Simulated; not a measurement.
**V2NCl2 MXene monolayer in a perpendicular field**

Aim: how the V2NCl2 MXene monolayer screens a field along its normal, and what the field does to its bands. A positive field points along +c.

Method: plane-wave DFT, PBE-D3(BJ), built-in PAW.

## (1) Starting point

The cell holds 5 atoms: 2 Cl, 2 V and 1 N. Cell: a = 2.941 Å, b = 2.941 Å, c = 42.405 Å, α = 90.0°, β = 90.0°, γ = 120.0°. Vacuum lies along c.

## (2) Relaxation

The starting cell is a guess, so the in-plane lattice and the atoms are relaxed first, with the slab cut off from its images along the normal.

Input file input.yaml:

```yaml
crystal:
  lattice:
    - [2.940652, 0.0, 0.0]
    - [-1.470326, 2.5466793357, 0.0]
    - [0.0, 0.0, 42.4047636292]
  atoms:
    - { symbol: Cl, position: [0.3333333333, 0.6666666667, 0.4327344013] }
    - { symbol: V, position: [0.6666666667, 0.3333333333, 0.4726374389], spin: 2.0 }
    - { symbol: "N", position: [0.0, 0.0, 0.5] }
    - { symbol: V, position: [0.3333333333, 0.6666666667, 0.5273625611], spin: 2.0 }
    - { symbol: Cl, position: [0.6666666667, 0.3333333333, 0.5672655987] }
  periodic: [true, true, false]
magnetization:
  spin_polarized: true
kpoints:
  mp_grid: { grid: [12, 12, 1] }
hamiltonian:
  xc: pbe
  dispersion: d3bj
scf:
  occupations: { method: fermi_dirac, width: 0.05 }
  convergence: { dr2_threshold: 1.0e-09 }
relax:
  f_tol: 0.004
  max_steps: 90
  cell: {}
output:
  write_potential: true
  write_density: true
  volumetric_format: npy
```

Launch:

```sh
$ dft run input.yaml --threads 2 --pin off --max-ram 3072MiB --backend cpu --events-out ev --progress --plain --runs-dir out
```

Numbers of over 12 decimals in the logs are rounded to 6 here.

Output:

```text
Warning: relax.cell: scf.convergence.dr2_threshold = 1e-9 eV is looser than the 2.02724947193e-10 eV advised for a relaxation that steers and ends on the stress (1e-10 eV for each atom of the cell: 5, times the square of relax.cell.stress_2d_tol = 0.05 N/m over 15.7 Å (the atoms' height at the walk's start and 5 Å past either face), 3.184e-2 GPa, over a crystal's default 0.05). What an SCF threshold leaves in a stress goes as its square root, and in the free energy as the threshold itself, and one threshold admits the most on a small cell: [figures from the program's tests cut] Set scf.convergence.dr2_threshold to 2.02724947193e-10 eV or tighter. [rest of the remark cut]
Engine: dft, aarch64-unknown-linux-gnu
Pseudopotentials: kind: paw
Pseudopotential: Cl, paw, valence charge 7, recommended cutoff 420 eV (normal), Cl.paw
Pseudopotential: V, paw, valence charge 13, recommended cutoff 420 eV (normal), V.paw
Pseudopotential: N, paw, valence charge 5, recommended cutoff 420 eV (normal), N.paw
Functional definition: PBE
  parameter kappa = 0.804
  parameter beta = 0.066725
  exchange = pbe_x(kappa = kappa, mu = beta*pi^2/3)
  correlation = pbe_c(beta = beta)
Crystal: 5 atoms, lattice volume = 317.565 Å³
Basis set: ecut = 420 eV, 6117 PW (Γ), exchange–correlation on 40×40×576 points (8 copies of the dense FFT grid, shifted against one another)
Bands: 30, of which v1, the nominal top of the filled ones, is band 23 counted from 1 (22 counted from 0)
Symmetry: 12 space group operations
Space group: P-3m1 (ITA 164), of the structure as read, at distance tolerance 6.8e-5 Å
Magnetic group: BNS 164.85 (UNI 1315), of the structure as read, at distance tolerance 6.8e-5 Å
k-points: 19 of 144
Non-local potential: Cl, projectors of the file, l = 0: 2, l = 1: 2, l = 2: 2
Non-local potential: V, projectors of the file, l = 0: 3, l = 1: 2, l = 2: 3, l = 3: 1
Non-local potential: N, projectors of the file, l = 0: 2, l = 1: 2, l = 2: 1
PAW form: soft (Blöchl's): semilocal exchange-correlation on the pseudo side does not see the compensation charge
PAW one-centre angular grid: Cl, 110 points (default); XC on 64 Gauss nodes
PAW one-centre angular grid: V, 590 points (default); XC on 64 Gauss nodes
PAW one-centre angular grid: N, 110 points (default); XC on 64 Gauss nodes
Initial density: superposition of atomic densities (neutral atoms: chi_scale 0, normalization atom)
Starting moments: Σ|m| = 4 μB on 2 of 5 sites
Initial wavefunctions: pseudopotential atomic-orbital guess
Functional: x = pbe(κ = 0.804, μ = 0.219515), c = pbe(β = 0.066725)
SCF iter   1: F=—  HF=-8376.368658 eV  |F-HF|=—  |Δ(HF+E_count)|=         —  Δρ=3.36e-2 (↑3.36e-2 ↓2.46e-2)  dr2=1.67e1  dr2_m=4.89e-1  M=2.803 μB ∫|m|=2.944 μB  β_m=0.30  ethr=3.10e-3  ⟨swp⟩=16.5  Hψ=9427  notcnv=0
Mixer restart at iter 1: flushing history
preconditioner: auto → LDOS  [metal: Δε(μ)=0.008 eV  Ē_g=9.989 eV  σ=0.050 eV  W_gap=0.04  n_scr=26 (ndim 8)  ℏωp=11.2 eV  f_vac=0.778  D(μ)=3.98/eV (n_scr^D=20)]
spin=Collinear: LDOS preconditioning applied to the charge; magnetization (m = ρ↑ − ρ↓) channel mixes plain (no charge-response kernel on spin).
SCF iter   2: F=—  HF=-8374.573937 eV  |F-HF|=—  |Δ(HF+E_count)|=    1.79e0  Δρ=2.27e-2 (↑2.27e-2 ↓1.59e-2)  dr2=6.90e0  dr2_m=2.79e-1  M=2.715 μB ∫|m|=2.799 μB  β_m=0.55  ethr=3.10e-3  ⟨swp⟩=2.7  Hψ=2281  notcnv=0  defer=50
SCF iter   3: F=—  HF=-8373.522676 eV  |F-HF|=—  |Δ(HF+E_count)|=    1.05e0  Δρ=5.77e-3 (↑5.77e-3 ↓4.89e-3)  dr2=6.49e-2  dr2_m=5.61e-2  M=2.359 μB ∫|m|=2.449 μB  β_m=0.60  ethr=3.10e-3  ⟨swp⟩=3.6  Hψ=2603  notcnv=0  defer=45
SCF iter   4: F=—  HF=-8373.740857 eV  |F-HF|=—  |Δ(HF+E_count)|=         —  Δρ=9.92e-3 (↑9.92e-3 ↓8.75e-3)  dr2=1.89e-2  dr2_m=2.50e-1  M=1.719 μB ∫|m|=1.753 μB  β_m=0.60  ethr=1.44e-4  ⟨swp⟩=4.0  Hψ=3149  notcnv=0  defer=24
SCF iter   5: F=—  HF=-8373.712183 eV  |F-HF|=—  |Δ(HF+E_count)|=   2.87e-2  Δρ=4.56e-3 (↑4.56e-3 ↓4.13e-3)  dr2=3.53e-3  dr2_m=5.45e-2  M=1.640 μB ∫|m|=1.658 μB  β_m=0.80  ethr=4.19e-5  ⟨swp⟩=3.3  Hψ=2394  notcnv=0  defer=23
SCF iter   6: F=—  HF=-8373.707647 eV  |F-HF|=—  |Δ(HF+E_count)|=   4.54e-3  Δρ=7.64e-4 (↑6.19e-4 ↓7.64e-4)  dr2=8.62e-4  dr2_m=1.26e-3  M=1.532 μB ∫|m|=1.542 μB  β_m=0.78  ethr=7.84e-6  ⟨swp⟩=3.4  Hψ=2745  notcnv=0  defer=23
SCF iter   7: F=—  HF=-8373.707731 eV  |F-HF|=—  |Δ(HF+E_count)|=   8.31e-5  Δρ=3.26e-4 (↑2.31e-4 ↓3.26e-4)  dr2=8.84e-5  dr2_m=2.15e-4  M=1.509 μB ∫|m|=1.518 μB  β_m=0.89  ethr=1.92e-6  ⟨swp⟩=3.9  Hψ=2558  notcnv=0  defer=7
SCF iter   8: F=—  HF=-8373.707804 eV  |F-HF|=—  |Δ(HF+E_count)|=   7.29e-5  Δρ=1.25e-4 (↑1.25e-4 ↓5.34e-5)  dr2=2.87e-5  dr2_m=1.78e-5  M=1.488 μB ∫|m|=1.496 μB  β_m=0.79  ethr=1.96e-7  ⟨swp⟩=3.3  Hψ=2529  notcnv=0  defer=7
SCF iter   9: F=—  HF=-8373.707786 eV  |F-HF|=—  |Δ(HF+E_count)|=   1.70e-5  Δρ=2.26e-5 (↑2.26e-5 ↓1.80e-5)  dr2=1.02e-6  dr2_m=1.14e-6  M=1.485 μB ∫|m|=1.493 μB  β_m=0.89  ethr=6.39e-8  ⟨swp⟩=3.0  Hψ=2452  notcnv=0  defer=7
SCF iter  10: F=—  HF=-8373.707789 eV  |F-HF|=—  |Δ(HF+E_count)|=   2.99e-6  Δρ=7.27e-6 (↑7.27e-6 ↓7.27e-6)  dr2=4.43e-7  dr2_m=4.33e-8  M=1.485 μB ∫|m|=1.493 μB  β_m=0.91  ethr=2.27e-9  ⟨swp⟩=3.7  Hψ=2821  notcnv=0  defer=7
SCF iter  11: F=—  HF=-8373.707789 eV  |F-HF|=—  |Δ(HF+E_count)|=   1.59e-8  Δρ=1.87e-6 (↑1.87e-6 ↓1.82e-6)  dr2=4.09e-8  dr2_m=1.26e-9  M=1.485 μB ∫|m|=1.493 μB  β_m=0.76  ethr=9.85e-10  ⟨swp⟩=2.9  Hψ=2336  notcnv=0  defer=7
SCF iter  12: F=—  HF=-8373.707789 eV  |F-HF|=—  |Δ(HF+E_count)|=   1.22e-8  Δρ=6.02e-7 (↑4.88e-7 ↓6.02e-7)  dr2=4.70e-9  dr2_m=3.38e-10  M=1.485 μB ∫|m|=1.493 μB  β_m=0.73  ethr=9.09e-11  ⟨swp⟩=4.0  Hψ=2780  notcnv=0  defer=7
SCF iter  13: F=—  HF=-8373.707789 eV  |F-HF|=—  |Δ(HF+E_count)|=   2.47e-8  Δρ=2.03e-7 (↑2.03e-7 ↓1.36e-7)  dr2=1.14e-10  dr2_m=5.89e-11  M=1.485 μB ∫|m|=1.493 μB  β_m=0.75  ethr=1.04e-11  ⟨swp⟩=3.1  Hψ=2427  notcnv=0  defer=7
SCF iter  14: F=-8373.707789 eV  HF=-8373.707789 eV  |F-HF|=1.30e-9  |Δ(HF+E_count)|=   6.63e-9  Δρ=6.04e-8 (↑6.04e-8 ↓4.50e-8)  dr2=1.08e-11  dr2_m=5.85e-12  M=1.485 μB ∫|m|=1.493 μB  ethr=1.00e-12  ⟨swp⟩=7.6  Hψ=8178  notcnv=0
SCF 1 converged in 14 iterations: F = -8373.707789 eV  dr2 = 1.08e-11
  greatest PAW one-centre occupation: 1.000 electrons in one spin orbital (limit 2), on the V atom at site 3 (counted from 0), in its partial waves of l = 0
[...]
relax step   9: F+E_penalty+E_count = -8374.78229776 eV  Δ(F+E_penalty+E_count) = +2.794e-5 eV  max|allowed force component| = 4.795e-4 eV/Å  Δτ_max = 0.0007 Å  P = +0.004 N/m  Ω = 370.989 Å³  energy of the carried Pulay correction = -4.244e-4 eV  fix = [c, alpha, beta]  reactions: c +0.000 N/m  (7 SCF iters, accepted)
iter 1 solved again at ethr=1.49e-7 eV; its pass at ethr=3.10e-3 eV (dr2=6.70e-5 eV) is discarded
SCF iter   1: F=—  HF=-8374.782515 eV  |F-HF|=—  |Δ(HF+E_count)|=         —  Δρ=8.11e-6 (↑7.85e-6 ↓8.11e-6)  dr2=1.08e-7  dr2_m=1.23e-9  M=-0.760 μB ∫|m|=0.779 μB  β_m=0.65  ethr=1.49e-7  ⟨swp⟩=6.3  Hψ=14106  notcnv=0
spin=Collinear: LDOS preconditioning applied to the charge; magnetization (m = ρ↑ − ρ↓) channel mixes plain (no charge-response kernel on spin).
SCF iter   2: F=—  HF=-8374.782671 eV  |F-HF|=—  |Δ(HF+E_count)|=   1.56e-4  Δρ=2.94e-6 (↑2.86e-6 ↓2.94e-6)  dr2=2.32e-8  dr2_m=1.37e-10  M=-0.760 μB ∫|m|=0.779 μB  β_m=0.56  ethr=2.40e-10  ⟨swp⟩=4.7  Hψ=3694  notcnv=0
SCF iter   3: F=—  HF=-8374.782712 eV  |F-HF|=—  |Δ(HF+E_count)|=   4.12e-5  Δρ=9.50e-7 (↑9.50e-7 ↓9.43e-7)  dr2=4.12e-9  dr2_m=3.33e-11  M=-0.760 μB ∫|m|=0.779 μB  β_m=0.57  ethr=5.16e-11  ⟨swp⟩=3.3  Hψ=2053  notcnv=0
SCF iter   4: F=—  HF=-8374.782723 eV  |F-HF|=—  |Δ(HF+E_count)|=   1.08e-5  Δρ=2.27e-7 (↑2.27e-7 ↓1.67e-7)  dr2=2.00e-10  dr2_m=1.48e-11  M=-0.760 μB ∫|m|=0.779 μB  β_m=0.64  ethr=9.15e-12  ⟨swp⟩=3.8  Hψ=2487  notcnv=0
iter 5 met the thresholds in force, and the SCF goes on: an eigenvalue changes by 0.85 meV, over its tolerance of 0.05 meV (output.eigenvalues, Limitations)
SCF iter   5: F=-8374.782723 eV  HF=-8374.782723 eV  |F-HF|=2.76e-8  |Δ(HF+E_count)|=   8.26e-8  Δρ=1.02e-7 (↑1.02e-7 ↓9.31e-8)  dr2=4.72e-11  dr2_m=1.41e-12  M=-0.760 μB ∫|m|=0.779 μB  β_m=0.72  ethr=1.00e-12  ⟨swp⟩=11.3  Hψ=8823  notcnv=0
iter 6 met the thresholds in force, and the SCF goes on: an eigenvalue changes by 0.08 meV, over its tolerance of 0.05 meV (output.eigenvalues, Limitations)
SCF iter   6: F=-8374.782723 eV  HF=-8374.782723 eV  |F-HF|=3.03e-9  |Δ(HF+E_count)|=   2.46e-8  Δρ=2.08e-8 (↑2.08e-8 ↓1.36e-8)  dr2=2.65e-12  dr2_m=2.08e-13  M=-0.760 μB ∫|m|=0.779 μB  β_m=1.00  ethr=1.00e-12  ⟨swp⟩=8.4  Hψ=6933  notcnv=0
Mixer restart at iter 6: flushing history
SCF iter   7: F=-8374.782723 eV  HF=-8374.782723 eV  |F-HF|=1.46e-11  |Δ(HF+E_count)|=   3.00e-9  Δρ=1.65e-8 (↑1.55e-8 ↓1.65e-8)  dr2=1.13e-11  dr2_m=2.44e-14  M=-0.760 μB ∫|m|=0.779 μB  ethr=1.00e-12  ⟨swp⟩=7.3  Hψ=6047  notcnv=0
SCF 10 converged in 7 iterations: F = -8374.782723 eV  dr2 = 1.13e-11
relax step  10: F+E_penalty+E_count = -8374.78272307 eV  Δ(F+E_penalty+E_count) = -4.253e-4 eV  max|allowed force component| = 5.292e-4 eV/Å  Δτ_max = 0.0000 Å  P = +0.004 N/m  Ω = 370.989 Å³  fix = [c, alpha, beta]  reactions: c +0.000 N/m  stress off target by 3.91e-3 N/m on what of the cell is left free  SCF on the basis re-selected at this cell (its energy is not comparable with the rows above)  (7 SCF iters)
basis re-selected at this cell: Δ(F+E_penalty+E_count) = -4.253e-4 eV, ΔP = -0.000 N/m vs the last step (what re-selecting the basis moved, of the pressure what is left beyond the Pulay correction that the steps carried, after the strain that the cell walked since its last selection, with what the two solves' SCF thresholds leave and, on support functions, any second-order correction that the steps lacked; it is no m [...]
WARN: The output density's exchange-correlation potential varies sharply where the density is thin. Do not read a vacuum level from v_tot or v_xc, or from such a field of the output density. On a cell that repeats whose density bears no net charge and no dipole along the vacuum's axis use v_es (v_loc + v_h of the components); under efield.dipole_correction with no amplitude use v_es + v_field, which holds any externa [...]
an SCF from antiferromagnetic starting moments (0.00, 2.00, 0.00, -2.00, 0.00 Bohr magnetons, atom by atom) was not made, so that it is not known whether that order lies lower: the deck asks for what bars it, or types moments that do (magnetization.spin_polarized, in the input reference, names some of the keys), or the run goes by scf.lower_state_search: light, the default, which as a rule tries one only behind a clo [...]
SCF converged after 7 iterations
an eigenvalue changed by more than its tolerance at an iteration that met the thresholds in force, so the SCF went on 2 times, its first undamped step at iteration 6: the last check found none over its tolerance
Magnetization: -0.7595 μB (22.1202 up, 22.8798 down)
Absolute magnetization: 0.7797 μB (∫|ρ↑−ρ↓|, with the PAW one-centre terms)
Spin contamination: 0.0078 ħ² per cell (⟨S²⟩ above its minimum at these occupations)
Per-site moments (μB) at R_I (Å): [(-0.00459799, 1.024047), (-0.291814, 0.839696), (0.00420327, 0.839696), (-0.291814, 0.839696), (-0.00459799, 1.024047)]
Free energy (F): -8374.782723 eV
Harris-Foulkes:  -8374.782723 eV  (|F-HF|=1.46e-11)
Internal energy: -8374.764178 eV  (E = F + TS)
E sigma→0 (E₀):  -8374.773451 eV
Entropy (-TS):   -0.018545 eV (-3.709 meV/atom)
Fermi energy:    -4.475022 eV
--- Per-component energies (eV) ---
  E_band       = -1131.287670
  E_kinetic    = 1131.621466
  E_local      = -185419.860475  (includes V_loc(G=0)·N_el)
  E_nonlocal   = 12.544024
  E_hartree    = 92104.114131
  E_xc         = -536.921237
  E_vxc        = -653.662057  (∫ρ·V_xc dr)
  E_paw        = -3672.540976  (= ΣΔE_a)
  E_vpaw       = -410.158938  (= ΣTr[D̂ρ^β])
  E_aug_tail   = 0.000814  (compensation charges beyond the density's cutoff)
  E_ewald      = 88007.827491
  E_disp       = -1.549417  (pairwise vdW)
  E_smearing   = -0.018545  (= −TS)
  E_closure    = -0.000000  (closes the sum)
  Σ components = -8374.782723   (vs F -8374.782723, Δ=0.00e0)
--- Forces (eV/Å), atoms counted from 1 ---
  atom   1  Cl     0.00000000     0.00000000    -0.00028053
  atom   2  V     -0.00000000    -0.00000000     0.00052917
  atom   3  N      0.00000000    -0.00000000     0.00000000
  atom   4  V     -0.00000000     0.00000000    -0.00052917
  atom   5  Cl    -0.00000000    -0.00000000     0.00028053
  max |Σ_I F_I| component: 3.70e-17 eV/Å
--- 2D stress c σ (N/m, compression-positive) ---
        0.003911       0.000000       0.000000
        0.000000       0.003911      -0.000000
        0.000000      -0.000000       0.000000
  P = ½ c Tr σ = 0.0039 N/m
--- Band table (eV; the first three rows and the last of 38) ---
  k-point 0 ↑: bands = [... 19 lower, -7.1784, -6.1905, -6.1905, -3.8310, -3.6039, -3.4943, -3.4943, -3.2521, ... 3 higher]
  k-point 1 ↑: bands = [... 19 lower, -7.3693, -6.1711, -6.0199, -3.9228, -3.8105, -3.4931, -3.2082, -3.1888, ... 3 higher]
  k-point 2 ↑: bands = [... 19 lower, -7.7055, -6.3018, -5.6929, -4.1623, -3.9543, -3.4954, -3.0821, -3.0311, ... 3 higher]
  k-point 18 ↓: bands = [... 19 lower, -9.0061, -5.6003, -5.6003, -5.4924, -3.7267, -3.7267, -3.2030, -2.7189, ... 3 higher]
  the weakly bound empty levels are not read free of the cell's end (no_gap_told)
--- Relaxed structure (8 steps of the walk, 8 accepted, 2 SCFs on fresh bases) ---
  F+E_penalty+E_count = -8374.78272307 eV   max|allowed force component| = 5.292e-4 eV/Å   (the final SCF, on the basis selected at the relaxed cell)
  cell:  # Å, volume = 370.9888 Å³
    - [3.178394, 0.0, 0]
    - [-1.589197, 2.752570, 0]
    - [0, 0, 42.4047636292]
  atoms:
    - { symbol: Cl, position: [0.333333, 0.666667, 0.439792] }
    - { symbol: V, position: [0.666667, 0.333333, 0.479221] }
    - { symbol: N, position: [0, 0, 0.500000] }
    - { symbol: V, position: [0.333333, 0.666667, 0.520779] }
    - { symbol: Cl, position: [0.666667, 0.333333, 0.560208] }
```

The job ended after 3 min (2 threads of Arm Neoverse V1, shared host; peak memory 0.84 GiB; 5.9 min of CPU time).

Relaxation path:

| step | energy less that of the first step (eV) | largest force component (eV/Å) | volume (Å³) |
| --- | --- | --- | --- |
| 1 | 0.0000 | 1.2053 | 317.56 |
| 2 | -0.5591 | 2.6634 | 344.40 |
| 3 | -1.0231 | 0.6696 | 367.78 |
| 4 | -1.0423 | 0.0397 | 370.23 |
| 5 | -1.0430 | 0.0226 | 368.96 |
| 6 | -1.0431 | 0.0014 | 369.00 |
| 7* | -1.0739 | 0.0030 | 369.00 |
| 8 | -1.0745 | 0.0067 | 370.81 |
| 9 | -1.0745 | 0.0005 | 370.99 |
| 10* | -1.0749 | 0.0005 | 370.99 |

Relaxation steps marked * repeat the geometry before them on a plane-wave basis chosen anew for their cell, so energy and pressure can jump there.

Forces are held to the 12 operations that the run works with; a distortion that breaks them can't arise in this run.

| cell as run | before | after | change |
| --- | --- | --- | --- |
| a (Å) | 2.941 | 3.178 | +8.1 % |
| b (Å) | 2.941 | 3.178 | +8.1 % |

The atoms that moved most (Å, along periodic axes as changes of fractional coordinates times the final cell, across vacuum about the mean position):

| atom | dx | dy | dz | length |
| --- | --- | --- | --- | --- |
| Cl1 | 0.000 | 0.000 | 0.299 | 0.299 |
| Cl5 | 0.000 | 0.000 | -0.299 | 0.299 |
| V2 | 0.000 | 0.000 | 0.279 | 0.279 |
| V4 | 0.000 | 0.000 | -0.279 | 0.279 |

The relaxed structure:

```cif
data_structure
_symmetry_space_group_name_H-M 'P 1'
_symmetry_Int_Tables_number 1
_cell_length_a 3.1784
_cell_length_b 3.1784
_cell_length_c 42.4048
_cell_angle_alpha 90.000
_cell_angle_beta 90.000
_cell_angle_gamma 120.000
_cell_volume 370.99
loop_
_atom_site_label
_atom_site_type_symbol
_atom_site_fract_x
_atom_site_fract_y
_atom_site_fract_z
_atom_site_occupancy
Cl1 Cl 0.33333 0.66667 0.43979 1
V2 V 0.66667 0.33333 0.47922 1
N3 N 0.00000 0.00000 0.50000 1
V4 V 0.33333 0.66667 0.52078 1
Cl5 Cl 0.66667 0.33333 0.56021 1
```

Numbers from this step:

| Item | Value |
| --- | --- |
| energy at zero smearing | -8374.7735 eV |
| total moment | -0.7595 μB |
| site moments | -0.004598, -0.2918, 0.004203, -0.2918, -0.004598 μB |

Site moment by atom:

| atom | site moment (μB) |
| --- | --- |
| Cl1 | -0.005 |
| V2 | -0.292 |
| N3 | 0.004 |
| V4 | -0.292 |
| Cl5 | -0.005 |

The lattice constant a goes from 2.941 to 3.178 Å.

(Continued in part 2 of 2.)

[Logs are printed without paths, hosts, clocks, repeated set-up lines and the standing remarks that a program may print on its own settings, such as how far it seeks lower states.]

[Hosts, paths, dates, database ids (printed as entryN), source tags and the programs' standing remarks are cut or masked in the printed files.]

[Maps of the electrostatic potential energy from the program leave out the sawtooth potential of an applied field or a dipole correction, so their vacuum need not be flat; planar profiles and work functions include it.]
